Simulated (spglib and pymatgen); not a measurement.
**CaTa$_{2}$Bi$_{2}$O$_{9}$: one structure**

Space group Cmc2₁ (No. 36); a = 25.3549 Å, b = 5.4940 Å, c = 5.5564 Å, α = β = γ = 90.00°

```
atom  site  symmetry       x       y       z
----  ----  --------  ------  ------  ------
Ca      4a       m..  0.0000  0.2446  0.0007
Ta      8b         1  0.0811  0.2521  0.4657
Bi      8b         1  0.1992  0.2178  0.0428
O       8b         1  0.1536  0.1677  0.4482
O       8b         1  0.0859  0.4528  0.1553
O       4a       m..  0.0000  0.3278  0.4273
O       8b         1  0.2495  0.4872  0.2671
O       8b         1  0.0612  0.0360  0.7320
```

Problem. List the spots of the zero-order Laue zone for the beam along [211].

Solution. one of each Friedel pair, out to 0.58 1/Å (kinematic intensities, thin crystal, no double diffraction; above 0.5 % of the strongest):

```csv
hkl,g (1/Å),d (Å),I (%)
1 -1 -1,0.259,3.861,9.9
0 2 -2,0.512,1.953,100
2 -2 -2,0.518,1.931,9.7
1 1 -3,0.571,1.751,14
1 -3 1,0.576,1.735,3.0
```

The structure is the DFT-relaxed one (GGA, GGA+U or r2SCAN) of Materials Project entry mp-556697. (spglib and pymatgen; tolerance 0.01 Å.)
